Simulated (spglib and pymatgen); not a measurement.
# HfRe2: one structure

```
CELL_PARAMETERS angstrom
      5.25547     0.00000     0.00000
     -2.62774     4.55137     0.00000
      0.00000     0.00000     8.60303
ATOMIC_POSITIONS crystal
  Hf 0.33333 0.66667 0.06170
  Hf 0.66667 0.33333 0.93830
  Hf 0.66667 0.33333 0.56170
  Hf 0.33333 0.66667 0.43830
  Re 0.00000 0.00000 0.00000
  Re 0.00000 0.00000 0.50000
  Re 0.82794 0.65588 0.25000
  Re 0.17206 0.34412 0.75000
  Re 0.17206 0.82794 0.75000
  Re 0.82794 0.17206 0.25000
  Re 0.34412 0.17206 0.25000
  Re 0.65588 0.82794 0.75000
```

**Question.** Compute the reciprocal basis b1, b2, b3 (a_i·b_j = 2π δ_ij).

**Answer.** rows in 1/Å:
```
1.1956  0.6903  0.0000
0.0000  1.3805  0.0000
0.0000  0.0000  0.7303
```

Zone volume 1.205 Å⁻³.

**Question.** How many irreducible k-points remain of a Γ-centred 6×6×4 mesh, with time reversal?

**Answer.** 21 of 144.

**Question.** Which high-symmetry points and path would a band plot use?

**Answer.** Several could match; the one computed here: the path of Hinuma et al. (seekpath, lattice type hP2): Γ–M, M–K, K–Γ, Γ–A, A–L, L–H, H–A, L–M, H–K.

```tsv
point	k1	k2	k3
Γ	0.0000	0.0000	0.0000
M	0.5000	0.0000	0.0000
K	0.3333	0.3333	0.0000
A	0.0000	0.0000	0.5000
L	0.5000	0.0000	0.5000
H	0.3333	0.3333	0.5000
```

Structure: Materials Project mp-1689, relaxed with DFT. Analysis: spglib and pymatgen, 0.01 Å.
